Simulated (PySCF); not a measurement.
Gas-phase reaction: Al2H6 + H2 + 2 AlCl2 → 4 AlH2Cl

Method: PySCF energies plus ideal-gas RRHO corrections (1 bar). † marks an energy on the PBE0/def2-TZVP geometry and frequencies. MP2 and CCSD(T) freeze the core. Open shells (unrestricted): AlCl2 (multiplicity 2); the rest are closed-shell singlets. B3LYP is the form with VWN-RPA correlation. Al2H6, AlH2Cl: computed as isolated molecules; such fragments, hydroxides, amides, oligomers or adducts are transient or little studied in the gas. MP2 isn't extrapolated to the basis-set limit; its ΔH°(298 K) is -145.3 kJ in def2-SVP and -130.3 kJ in def2-TZVPP. CCSD(T) isn't extrapolated to the basis-set limit; its ΔH°(298 K) is -148.9 kJ in def2-SVP and -137.6 kJ in def2-TZVPP. The harmonic model lacks anharmonicity and excited electronic states, which grow with temperature; levels with a mode under 35 cm⁻¹ are left out.

ΔH° and ΔS° at 298 K: B3LYP/def2-TZVP† -138 kJ, 27 J/K; CCSD(T)/def2-SVP† -149 kJ, 27 J/K; HF/def2-TZVP† -121 kJ, 27 J/K; MP2/def2-SVP† -145 kJ, 27 J/K; MP2/def2-TZVPP† -130 kJ, 27 J/K; PBE/def2-TZVP† -99 kJ, 27 J/K.

Q: With the heat capacities included, give log10 K (1 bar) at 500, 800, 1000, 1600, 1800 K from B3LYP/def2-TZVP†, CCSD(T)/def2-SVP†, HF/def2-TZVP†, MP2/def2-SVP†, MP2/def2-TZVPP†, PBE/def2-TZVP†.

A: 
```tsv
T (K)	B3LYP/def2-TZVP†	CCSD(T)/def2-SVP†	HF/def2-TZVP†	MP2/def2-SVP†	MP2/def2-TZVPP†	PBE/def2-TZVP†
500	15.8	16.9	14.0	16.6	15.0	11.7
800	10.3	11.0	9.1	10.7	9.8	7.7
1000	8.4	9.0	7.5	8.8	8.0	6.4
1600	5.6	5.9	5.0	5.8	5.3	4.3
1800	5.1	5.4	4.6	5.3	4.8	3.9
```
